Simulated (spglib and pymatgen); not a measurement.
KTi2F7 structure problem

Space group Cmmm (No. 65); a = 6.4735 Å, b = 10.4699 Å, c = 4.0006 Å, α = β = γ = 90.00°

| atom | site | symmetry | x | y | z |
|---|---|---|---|---|---|
| K | 2a | mmm | 0.0000 | 0.0000 | 0.0000 |
| Ti | 4j | m2m | 0.5000 | 0.1932 | 0.5000 |
| F | 8q | ..m | 0.1889 | 0.1448 | 0.5000 |
| F | 4i | m2m | 0.0000 | 0.3021 | 0.0000 |
| F | 2c | mmm | 0.0000 | 0.5000 | 0.5000 |

Compute the powder pattern for Cu Kα radiation (λ = 1.54184 Å).

Simulated powder pattern, Cu Kα, λ = 1.54184 Å (kinematic, ideal powder, no thermal factors, no anomalous dispersion; the 30 strongest lines at most, above 1 %, up to 2θ = 90°):

```tsv
2θ (°)	d (Å)	I/Imax (%)	hkl
16.94	5.235	39	(020)
22.22	4.001	67	(001)
27.56	3.237	100	(200)+(111)
28.07	3.179	35	(021)
29.07	3.072	60	(130)
36.89	2.437	6.9	(131)
39.74	2.268	9.2	(221)
41.22	2.190	13	(041)
42.79	2.113	7.4	(310)
44.52	2.035	24	(240)
45.34	2.000	48	(002)
45.53	1.992	17	(150)
48.73	1.869	35	(311)+(022)
49.67	1.835	39	(330)
51.22	1.783	25	(151)
52.44	1.745	13	(060)
53.88	1.702	14	(202)
54.76	1.676	17	(132)
55.05	1.668	4.5	(331)
56.90	1.618	13	(400)+(222)
63.88	1.457	7.3	(170)
65.42	1.427	12	(242)
66.20	1.412	9.0	(152)
66.46	1.407	8.2	(351)
69.51	1.352	23	(332)
71.79	1.315	8.0	(062)
75.58	1.258	8.5	(402)
81.76	1.178	6.5	(172)
83.21	1.161	4.7	(281)
88.16	1.108	4.8	(153)
```

Coordinates from mp-976271 of the Materials Project (computed, not measured). (spglib and pymatgen; tolerance 0.01 Å.)
